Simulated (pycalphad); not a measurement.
Computed with pycalphad from the COST 507 light-alloy database (1999), at 1 atm. These are 1990s assessments: newer ones move some temperatures and phases. Kinetics are ignored, which matters at the lower temperatures.

# Ni-0.34Cu (at.%): equilibrium cooling sequence

| T (K) | phases above | phases below |
|---|---|---|
| 1727.2 | LIQUID | FCC_A1 + LIQUID |
| 1726.9 | FCC_A1 + LIQUID | FCC_A1 |

Changes were sought between steps of 40 K, so a narrower field can be missed.

FCC_A1 is fcc.
